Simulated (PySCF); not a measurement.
Gas-phase reaction: 3 (CH3)3N + 2 H2 ⇌ 3 CH3NH2 + 2 C3H8

Computed with PySCF and rigid-rotor harmonic-oscillator thermochemistry at 1 bar. † marks an energy on the PBE0/def2-TZVP geometry and frequencies; other levels use their own. CCSD(T) freezes the core. 6-31G* has spherical d functions here. All species are closed-shell singlets. B3LYP is the form with VWN-RPA correlation. CCSD(T) isn't extrapolated to the basis-set limit. The harmonic model lacks anharmonicity and excited electronic states, which grow with temperature; levels with a mode under 35 cm⁻¹ are left out. Internal rotation in (CH3)3N, CH3NH2, C3H8 is treated as a harmonic vibration of one conformer, which makes the entropy rough.

```
level              ΔE electronic, kJ  ΔH°(298 K), kJ  ΔS°(298 K), J/K  ΔG°(800 K), kJ
-----------------  -----------------  --------------  ---------------  --------------
B3LYP/6-31G*                    -193            -151              133            -248
CCSD(T)/def2-SVP†               -217            -173              133            -271
HF/def2-TZVP†                   -281            -237              133            -335
PBE/def2-SVP                    -204            -161              130            -256
PBE0/def2-QZVP†                 -263            -219              133            -316
PBE0/def2-TZVP                  -251            -207              133            -304
```
ΔH° is lowest at HF/def2-TZVP† and highest at B3LYP/6-31G*. No reference value is set beside these.
